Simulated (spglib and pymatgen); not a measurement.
VCuAgO4 structure problem

VCuAgO4: orthorhombic, a = 9.2872 Å, b = 6.9279 Å, c = 5.4424 Å, α = 90.00°, β = 90.00°, γ = 90.00°.

Problem. Give the spacings of the planes (131) and (-1 2 3) and the angle between them.

Solution. d(131) = 2.072 Å, d(-1 2 3) = 1.584 Å, angle between normals 45.2°; both lie in the zone [7 -4 5].

Problem. Give the spacings of the planes (130) and (010) and the angle between them.

Solution. d(130) = 2.241 Å, d(010) = 6.928 Å, angle between normals 14.0°; both lie in the zone [001].

Problem. Give the spacings of the planes (-2 3 0) and (121) and the angle between them.

Solution. d(-2 3 0) = 2.068 Å, d(121) = 2.788 Å, angle between normals 54.1°; both lie in the zone [3 2 -7].

Coordinates from mp-510659 of the Materials Project (computed, not measured). (spglib and pymatgen; tolerance 0.01 Å.)
